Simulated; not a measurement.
C₂HO₂, doublet, at a GFN2-xTB geometry. Base run: PBE0/pcseg-1.

Geometry (Å):
```xyz
5

C      0.3002     0.5765    -0.0032
C     -0.0462    -0.7410     0.0107
O      0.8166     1.6152    -0.0095
O     -1.1231    -1.3303    -0.0010
H      0.9277    -1.2920     0.0384
```
Charge 0, spin multiplicity 2.
Orbitals are unrestricted.
All else is at the program's defaults.

Each row names what was changed in the base input (with any setting that the change needs).

```csv
change,E (Eh),SCF-reference <S^2>
base,-226.88117,0.761
functional = lc_wpbe,-226.97986,0.768
functional = SVWN5,-225.37714,0.751
functional = PBE0-DH,-226.84365,0.776
functional = blyp,-227.10929,0.753
functional = hse06,-226.87085,0.760
functional = B97M-V,-227.07538,0.756
functional = B2PLYP,-226.92348,0.780
functional = b3lyp,-227.13745,0.758
functional = wB97M-V,-227.06011,0.763
functional = cam_b3lyp,-227.04472,0.764
functional = blyp; dispersion = d3bjatm,-227.11459,0.753
functional = hf,-225.90262,0.839
```

Total energies compare only within one method and basis.
